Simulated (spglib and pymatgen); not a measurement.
```cif
data_Ba9Er12O27
_chemical_formula_sum 'Ba9 Er12 O27'
_space_group_name_H-M_alt 'R3 :H'
_space_group_IT_number 146
_space_group_name_Hall 'R 3'
_cell_length_a 6.05037
_cell_length_b 6.05037
_cell_length_c 25.14453
_cell_angle_alpha 90.000
_cell_angle_beta 90.000
_cell_angle_gamma 120.000
loop_
_atom_site_label
_atom_site_type_symbol
_atom_site_symmetry_multiplicity
_atom_site_Wyckoff_symbol
_atom_site_fract_x
_atom_site_fract_y
_atom_site_fract_z
_atom_site_occupancy
Ba1 Ba 3 a 0.00000 0.00000 0.99918 1
Ba2 Ba 3 a 0.00000 0.00000 0.83548 1
Ba3 Ba 3 a 0.00000 0.00000 0.42071 1
Er1 Er 3 a 0.00000 0.00000 0.57419 1
Er2 Er 3 a 0.00000 0.00000 0.13489 1
Er3 Er 3 a 0.00000 0.00000 0.26019 1
Er4 Er 3 a 0.00000 0.00000 0.69901 1
O1 O 9 b 0.12115 0.34699 0.30600 1
O2 O 9 b 0.11753 0.32176 0.19356 1
O3 O 9 b 0.33436 0.21869 0.08382 1
```

Q: Compute the powder pattern for Cu Kα radiation (λ = 1.54184 Å).

A: Simulated powder pattern, Cu Kα, λ = 1.54184 Å (kinematic, ideal powder, no thermal factors, no anomalous dispersion; the 30 strongest lines at most, above 1 %, up to 2θ = 90°):

| 2θ (°) | d (Å) | I/Imax (%) | hkl |
|---|---|---|---|
| 18.34 | 4.837 | 14 | (0 1 -1 2) |
| 24.54 | 3.628 | 2.6 | (0 1 -1 5) |
| 29.53 | 3.025 | 100 | (1 1 -2 0) |
| 30.16 | 2.963 | 80 | (1 0 -1 7) |
| 32.04 | 2.794 | 2.5 | (0009) |
| 38.76 | 2.323 | 1.9 | (2 0 -2 5) |
| 42.72 | 2.117 | 42 | (0 2 -2 7) |
| 43.17 | 2.095 | 2.2 | (0 0 0 12)+(0 1 -1 11) |
| 44.12 | 2.052 | 18 | (2 -1 -1 9)+(1 1 -2 9) |
| 46.42 | 1.956 | 2.3 | (3 -2 -1 2)+(1 2 -3 2) |
| 52.38 | 1.747 | 22 | (3 0 -3 0) |
| 52.78 | 1.734 | 35 | (3 -1 -2 7)+(2 1 -3 7) |
| 53.17 | 1.723 | 6.7 | (2 -1 -1 12)+(1 1 -2 12) |
| 53.97 | 1.699 | 8.9 | (0 1 -1 14) |
| 61.28 | 1.513 | 16 | (2 2 -4 0) |
| 61.61 | 1.505 | 5.7 | (1 0 -1 16) |
| 62.72 | 1.481 | 6.7 | (2 0 -2 14) |
| 62.74 | 1.481 | 5.3 | (0 3 -3 9)+(3 0 -3 9) |
| 69.79 | 1.348 | 2.7 | (0 2 -2 16) |
| 69.81 | 1.347 | 15 | (1 3 -4 7)+(4 -3 -1 7) |
| 70.15 | 1.342 | 2.5 | (0 3 -3 12)+(3 0 -3 12) |
| 70.82 | 1.330 | 7.8 | (3 -2 -1 14)+(1 2 -3 14) |
| 70.84 | 1.330 | 2.6 | (2 2 -4 9)+(4 -2 -2 9) |
| 77.55 | 1.231 | 5.7 | (2 1 -3 16)+(3 -1 -2 16) |
| 77.57 | 1.231 | 6.5 | (4 0 -4 7) |
| 77.89 | 1.226 | 2.0 | (4 -2 -2 12)+(2 2 -4 12) |
| 84.79 | 1.143 | 11 | (4 1 -5 0)+(1 4 -5 0) |
| 85.11 | 1.140 | 9.6 | (5 -2 -3 7)+(3 2 -5 7) |
| 86.06 | 1.130 | 4.8 | (3 1 -4 14)+(4 -1 -3 14) |
| 88.95 | 1.100 | 2.3 | (2 1 -3 19)+(3 -1 -2 19) |

Structure: Materials Project mp-14853, relaxed with DFT. By spglib and pymatgen, symprec 0.01 Å.
